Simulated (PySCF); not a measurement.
Molecule: Al(Me)3(NH3), C₃H₁₂AlN, singlet. Atoms near the plane z = 0.6 Å, at the GFN2-xTB optimised geometry (x, y, z in Å): Al1 (-0.6, -0.7, 0.0), C6 (1.4, -0.7, 0.0), H7 (1.9, -0.3, 0.9), H9 (1.8, -1.8, 0.0), N14 (-0.9, 1.4, 0.0), H16 (-0.4, 1.8, 0.8), H17 (-1.9, 1.6, 0.0).

Method: PBE0/def2-SVP (PySCF). The values are rescaled to run from 0 to 1.

```
|=============================|
|=============================|
|=============================|
|=============================|
|=============================|
|==========++++===============|
|========+++++++==============|
|=======+++++-=++=============|
|======+++++- :++=============|
|======+++++=:=++=============|
|======++++*+++++=============|
|=======+++++++++=============|
|========+++++++===++++=======|
|=========+++++==+++++++======|
|===========+++==++++==++=====|
|=======++=+**++=+++=.:++=====|
|======+++=+%@%+==+=-:-++=====|
|=====++++=+@@%+==++==+++=====|
|=====++++=+*#*+=++++++++=====|
|======+++==+++==++++++++=====|
|=======+++======+++++++======|
|========++=======++++++======|
|====================+========|
|=============================|
|=============================|
|=============================|
|=============================|
|=============================|
|=============================|
```
Scale: ten equal steps from 0.000 (start of ' ') to 1.00 (end of '@'), in the order ' .:-=+*#%@'; x runs from -4.00 to 4.00, y from -4.00 (bottom) to 4.00 (top).

**Question.** Which quantity is mapped?
(A) electrostatic potential
(B) an orbital amplitude
(C) Laplacian of the electron density
(D) electron localisation function

**Answer.** C, Laplacian of the electron density. In full: Laplacian of the electron density (e/bohr⁵), clipped to [-1.50, 1.50].
